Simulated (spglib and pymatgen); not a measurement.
NaScCl4: one structure

NaScCl4: orthorhombic, a = 6.2048 Å, b = 15.5050 Å, c = 6.3751 Å, α = 90.00°, β = 90.00°, γ = 90.00°.

Question: Compute d for (2 -2 1) and (-1 -1 2) and their interplanar angle.

Answer: d(2 -2 1) = 2.625 Å, d(-1 -1 2) = 2.789 Å, angle between normals 87.7°; both lie in the zone [-3 -5 -4].

Question: Compute d for (-1 3 2) and (110) and their interplanar angle.

Answer: d(-1 3 2) = 2.486 Å, d(110) = 5.761 Å, angle between normals 101.1°; both lie in the zone [-1 1 -2].

Question: Give the spacings of the planes (0 -1 2) and (0 -1 3) and the angle between them.

Answer: d(0 -1 2) = 3.122 Å, d(0 -1 3) = 2.105 Å, angle between normals 3.8°; both lie in the zone [-1 0 0].

Coordinates from mp-29432 of the Materials Project (computed, not measured). (spglib and pymatgen; tolerance 0.01 Å.)
